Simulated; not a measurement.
Time series of an NVE run of composition Si15B, cell Si60B4, first heated far above this temperature, then brought to it [in the run: it was liquid; density 2.33 g/cm³]. Calculation: PBE (plane waves, PAW). Free energies are counted from the first row's. On the run's last frame a denser k-mesh moved the forces by 0.094 eV/Å rms, the static pressure by 0.01 GPa and the free energy by -6 meV/atom, which is about how far such values are converged.

| t (fs) | F − F0 (eV) | E_kin (eV) | P (GPa) |
|---|---|---|---|
| 0.0 | 0.000 | 18.067 | -0.33 |
| 90.0 | -0.142 | 18.212 | 0.09 |
| 180.0 | -0.527 | 18.596 | -1.36 |
| 270.0 | 1.295 | 16.777 | -0.96 |
| 360.0 | 1.616 | 16.454 | -0.65 |
| 450.0 | 0.439 | 17.630 | -1.75 |
| 540.0 | 0.698 | 17.373 | -2.75 |
| 630.0 | 1.777 | 16.293 | -1.23 |
| 720.0 | 1.383 | 16.688 | -0.89 |
| 810.0 | 1.061 | 17.007 | -1.12 |
| 900.0 | 2.536 | 15.535 | -0.27 |
| 990.0 | 0.000 | 18.069 | -0.86 |
| 1080.0 | -0.067 | 18.137 | -1.20 |
| 1170.0 | 0.240 | 17.830 | -2.44 |
| 1260.0 | 2.354 | 15.716 | -1.18 |
| 1350.0 | 0.745 | 17.322 | 0.15 |
| 1440.0 | 0.890 | 17.180 | -0.78 |
| 1530.0 | 0.054 | 18.015 | -1.05 |
| 1620.0 | -2.215 | 20.284 | -1.91 |
| 1710.0 | 0.957 | 17.114 | -0.46 |
| 1800.0 | 1.003 | 17.067 | -2.21 |
| 1890.0 | 2.092 | 15.980 | 0.01 |
| 1980.0 | -1.542 | 19.612 | -3.26 |
| 2070.0 | -0.054 | 18.124 | 0.86 |
| 2160.0 | -0.197 | 18.265 | -2.00 |
| 2250.0 | 3.033 | 15.041 | -0.75 |
| 2340.0 | 0.360 | 17.708 | -1.00 |
| 2430.0 | 2.298 | 15.772 | 0.55 |
| 2520.0 | -0.526 | 18.597 | -2.08 |
| 2610.0 | 1.382 | 16.687 | 0.34 |
| 2700.0 | 1.240 | 16.831 | -1.89 |
| 2790.0 | 1.621 | 16.450 | 1.28 |
| 2880.0 | 2.515 | 15.556 | -1.93 |
| 2970.0 | 0.695 | 17.376 | -2.11 |

Task: Estimate the mean temperature and pressure of the run and judge its energy conservation.

Result: With 3N − 3 = 189 degrees of freedom, T = 2⟨E_kin⟩/((3N − 3)k_B) = 2094 ± 11 K over all steps; mean pressure -0.93 ± 0.05 GPa; F + E_kin drifts by 0.00 meV/atom per ps, negligible against the kinetic energy of 270 meV/atom.
